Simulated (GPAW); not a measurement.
GPAW 25.7.0, DFT, PBE, plane waves, PAW datasets of gpaw-data 1.0.1: AgCl, atoms displaced (from the phase in space group 225, mp-22922), 2 atoms. Basis and mesh were picked for this test and aren't claimed converged.

| Item | Result |
|---|---|
| cell | 3.92, 3.92, 3.92 Å; 60, 60, 60° |
| distance to the nearest atom | 2.72 to 2.72 Å |
| task | scf |
| mode.name | pw |
| mode.ecut | 350 eV |
| xc | PBE |
| k mesh | 4×4×4 |
| kpts.gamma | true |
| occupations.name | fermi-dirac |
| occupations.width | 0.02 eV |
| convergence.density (electrons an electron) | 1e-05 |
| maxiter | 150 |
| parallel.kpt | 2 |
| parallel.band | 1 |
| parallel.domain | 1 |
| parallel.sl_auto | false |
| parallel.augment_grids | true |
| eigensolver.name | dav (default) |
| eigensolver.niter | 2 (default) |
| mixer.method | separate (default) |
| convergence.eigenstates (eV² an electron) | 4e-08 (default) |
| convergence.energy (eV an electron) | 0.0005 (default) |
| k-points after symmetry | 36 |
| bands | 16 |
| electrons | 24 |
| plane waves | 648 |
| coarse grid | 18*18*18 |
| symmetry operations | 1 |

Settings of this run: mixer.beta = 0.1, mixer.nmaxold = 1, mixer.weight = 50, mixer.backend = pulay; 2 ranks.

| iteration | energy (eV) | log10 change of eigenstates | log10 change of density |
|---|---|---|---|
| 2 | -5.416793 | -1.86 | -1.53 |
| 3 | -5.375159 | -2.83 | -1.60 |
| 4 | -5.351326 | -3.30 | -1.67 |
| 5 | -5.337863 | -3.46 | -1.74 |
| 6 | -5.330142 | -3.71 | -1.81 |
| 7 | -5.325631 | -3.97 | -1.86 |
| 8 | -5.322938 | -4.33 | -1.91 |
| 9 | -5.321294 | -4.77 | -1.96 |
| 10 | -5.320271 | -5.07 | -2.01 |
| 11 | -5.319623 | -5.26 | -2.06 |
| 12 | -5.319207 | -5.42 | -2.10 |
| 13 | -5.318938 | -5.58 | -2.15 |
| 14 | -5.318763 | -5.73 | -2.20 |
| 15 | -5.318651 | -5.87 | -2.24 |
| … | … | … | … |
| 39 | -5.318554 | -8.24 | -3.37 |
| 40 | -5.318556 | -8.34 | -3.42 |
| 41 | -5.318557 | -8.43 | -3.47 |
| 42 | -5.318557 | -8.52 | -3.51 |
| 43 | -5.318558 | -8.62 | -3.56 |
| 44 | -5.318559 | -8.71 | -3.60 |
| 45 | -5.318559 | -8.80 | -3.65 |
| 46 | -5.318560 | -8.90 | -3.70 |
| … | … | … | … |
| 68 | -5.318562 | -10.90 | -4.69 |
| 69 | -5.318562 | -10.99 | -4.74 |
| 70 | -5.318562 | -11.08 | -4.78 |
| 71 | -5.318562 | -11.17 | -4.83 |
| 72 | -5.318562 | -11.25 | -4.87 |
| 73 | -5.318562 | -11.34 | -4.92 |
| 74 | -5.318562 | -11.43 | -4.96 |
| 75 | -5.318562 | -11.52 | -5.01 |

It converged after 75 SCF iterations.

### Question
The cycle is slow. Which setting should be changed?

### Answer
This is not unique; one that fits is mixer.nmaxold = 5 (14 SCF iterations), all else kept. With more settings changed, the fewest of all runs of this system: mixer.beta = 0.6, mixer.nmaxold = 8, mixer.weight = 1 (9). The first change moves the result by: energy under 0.001 meV/atom, forces (largest component) 0.66 meV/Å. Counts are of single runs.
